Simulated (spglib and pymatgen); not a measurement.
TmRe₂ in P6₃/mmc

Space group P6₃/mmc (No. 194); a = 5.405 Å, b = 5.405 Å, c = 8.761 Å, α = 90.00°, β = 90.00°, γ = 120.00°

```tsv
atom	site	symmetry	x	y	z
Tm	4f	3m.	0.3333	0.6667	0.0630
Re	2a	-3m.	0.0000	0.0000	0.0000
Re	6h	mm2	0.3437	0.1719	0.2500
```

**Question.** Describe the stacking of atomic layers parallel to (001) and the surface mesh of an ideal cut.

**Answer.** Surface mesh 5.405 Å × 5.405 Å, angle 120.0°, area 25.30 Å². The stacking repeats (up to a lateral shift) every 8.761 Å. Layers (atoms within 0.1 Å grouped), per mesh:

```tsv
layer	height (Å)	atoms	gap to next (Å)
1	0.00	Re3	1.64
2	1.64	Tm	0.55
3	2.19	Re	0.55
4	2.74	Tm	1.64
5	4.38	Re3	1.64
6	6.02	Tm	0.55
7	6.57	Re	0.55
8	7.12	Tm	1.64
```

Structure: Materials Project mp-1101985, relaxed with DFT. (spglib and pymatgen; tolerance 0.01 Å.)
